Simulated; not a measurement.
Refining one setting for Y2Se3 (P1, 5 atoms in the cell)

```yaml
crystal:
  lattice:
    - [4.57880, 0.00000, 0.00000]
    - [-2.28940, 3.96535, 0.00000]
    - [0.00000, 0.00000, 7.13446]
  atoms:
    - { symbol: Y, position: [0.32410, 0.68607, 0.24248] }
    - { symbol: Y, position: [0.65907, 0.34102, 0.75884] }
    - { symbol: Se, position: [0.03299, 0.00616, 0.99584] }
    - { symbol: Se, position: [0.30476, 0.64090, 0.64545] }
    - { symbol: Se, position: [0.67908, 0.32585, 0.35738] }
```

Method of the run: PBE (plane waves, PAW).

The starting cell was generated: these elements placed on a structure prototype, without a prior relaxation; it need not be a known phase or ordering of this composition. Its atoms were displaced at random. In the base run, with a pressure of about 4 GPa the cell is away from its equilibrium volume at this level. In the base run, forces exceed 1 eV/Å. The program's pressure includes its estimate of the finite-basis (Pulay) stress.

Held fixed: kpoints.mp_grid.grid = 6 6 3; hamiltonian.xc = pbe; hamiltonian.pseudopotentials = {kind: paw} (the program's default PAW files); scf.occupations.method = gaussian; scf.occupations.width = 0.1 eV.

ΔF is the free energy per atom less that of the last row (16).

The series runs over basis.ecutrho_ratio = 2; 3; 4; 5; 6; 8; 10; 12; 16.

Problem. From which setting on does the energy stay within 2 meV/atom of the last one?

Solution. From basis.ecutrho_ratio = 3 on; the one before it is off by 2.6 meV/atom.

```
basis.ecutrho_ratio  ΔF (meV/atom)  pressure (GPa)  largest force (eV/Å)  gap on the mesh (eV)
-------------------  -------------  --------------  --------------------  --------------------
2                             -2.6            3.71                 1.015                 1.408
3                            -0.03            3.59                 1.015                 1.408
4                            -0.01            3.59                 1.015                 1.408
5                             0.00            3.59                 1.015                 1.408
6                             0.00            3.59                 1.015                 1.408
8                             0.00            3.59                 1.015                 1.408
10                            0.00            3.59                 1.015                 1.408
12                            0.00            3.59                 1.015                 1.408
16                            0.00            3.59                 1.015                 1.408
```

Gaps are taken between levels on the mesh.

Keys are those of the program.
